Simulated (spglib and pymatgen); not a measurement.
Space group Fm-3m (No. 225); a = 8.6073 Å, b = 8.6073 Å, c = 8.6073 Å, α = 90.00°, β = 90.00°, γ = 90.00°

```
atom  site  symmetry       x       y       z
----  ----  --------  ------  ------  ------
Ba      8c      -43m  0.2500  0.2500  0.2500
Sm      4a      m-3m  0.0000  0.0000  0.0000
Mo      4b      m-3m  0.5000  0.5000  0.5000
O      24e      4m.m  0.0000  0.0000  0.2672
```

Generate every atomic position in the conventional cell.

40 atoms, in fractional coordinates:

```csv
atom,x,y,z
Ba,0.2500,0.2500,0.2500
Ba,0.2500,0.2500,0.7500
Ba,0.2500,0.7500,0.2500
Ba,0.2500,0.7500,0.7500
Ba,0.7500,0.2500,0.2500
Ba,0.7500,0.2500,0.7500
Ba,0.7500,0.7500,0.2500
Ba,0.7500,0.7500,0.7500
Sm,0.0000,0.0000,0.0000
Sm,0.0000,0.5000,0.5000
Sm,0.5000,0.0000,0.5000
Sm,0.5000,0.5000,0.0000
Mo,0.0000,0.0000,0.5000
Mo,0.0000,0.5000,0.0000
Mo,0.5000,0.0000,0.0000
Mo,0.5000,0.5000,0.5000
O,0.0000,0.0000,0.2672
O,0.0000,0.0000,0.7328
O,0.0000,0.2328,0.5000
O,0.0000,0.2672,0.0000
O,0.0000,0.5000,0.2328
O,0.0000,0.5000,0.7672
O,0.0000,0.7328,0.0000
O,0.0000,0.7672,0.5000
O,0.2328,0.0000,0.5000
O,0.2328,0.5000,0.0000
O,0.2672,0.0000,0.0000
O,0.2672,0.5000,0.5000
O,0.5000,0.0000,0.2328
O,0.5000,0.0000,0.7672
O,0.5000,0.2328,0.0000
O,0.5000,0.2672,0.5000
O,0.5000,0.5000,0.2672
O,0.5000,0.5000,0.7328
O,0.5000,0.7328,0.5000
O,0.5000,0.7672,0.0000
O,0.7328,0.0000,0.0000
O,0.7328,0.5000,0.5000
O,0.7672,0.0000,0.5000
O,0.7672,0.5000,0.0000
```

Coordinates from mp-19258 of the Materials Project (computed, not measured). Analysis: spglib and pymatgen, 0.01 Å.
